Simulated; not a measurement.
**Variants of one calculation on a (001) slab of ZnS (cut from a parent of space group no. 186; 4 atoms in the cell)**

```xyz
4
Lattice="3.8058 0.0000 0.0000 -1.9029 3.2959 0.0000 0.0000 0.0000 19.9004" Properties=species:S:1:pos:R:3 pbc="T T T"
Zn     0.0131     2.2477    11.8740
Zn     1.8566     1.0231     8.8665
S      0.0575     2.1836     8.0517
S      1.8786     1.1375    11.0085
```

Base run A: PBE, self-consistent single point.

Its settings: kpoints.mp_grid.grid = 8 8 1; hamiltonian.xc = pbe; hamiltonian.pseudopotentials = {kind: paw} (the program's default PAW files); scf.occupations.method = fermi_dirac; scf.occupations.width = 0.136 eV.

The starting cell comes from a database of computed structures (which also holds hypothetical and non-ambient phases and stackings), without a prior relaxation at this level. The slab is cut from that crystal, and its faces are unrelaxed. Its atoms were displaced at random. Spin polarisation is off, though cut faces can carry moments. In the base run, forces exceed 1 eV/Å.

ΔF is the free energy per atom less that of run A. A dash stands where there is no value to compare (another energy zero or no entropy term, no result, no spin, no clean gap, or a mesh too coarse for one). Absolute energies have different zeros for different potentials, functionals, Hubbard and dispersion terms and are not compared across them.

Run A gave: largest force (eV/Å) 3.420; k-points 34.

Runs:
- B: hamiltonian.xc: pbe → blyp [BLYP]
- C: vacuum of 8 angstrom (first run: 16 Å); efield.axis: default → 3; efield.dipole_correction: default → true
- D: kpoints.mp_grid.grid: 8 8 1 → 7 7 1; kpoints.mp_grid.shift: default → 0.5 0.5 0
- E: crystal.periodic: default → 1 1 0
- F: scf.mixing.algorithm: default (the program chose MSR1) → broyden; scf.mixing.ndim: default → 20

### Question
What does run C change against A?

### Answer
The free energy goes up by 10.1 meV/atom and the largest force goes from 3.420 to 3.390 eV/Å.

### Question
What does run E change against A?

### Answer
The free energy rises by 9.2 meV/atom and the largest force goes from 3.420 to 3.390 eV/Å.

| run | ΔF (meV/atom) | largest force (eV/Å) | k-points |
|---|---|---|---|
| A | 0.00 | 3.420 | 34 |
| B | – | 3.503 | 34 |
| C | 10.1 | 3.390 | 34 |
| D | 0.05 | 3.421 | 25 |
| E | 9.2 | 3.390 | 34 |
| F | 0.00 | 3.420 | 34 |

Keys are those of the program.
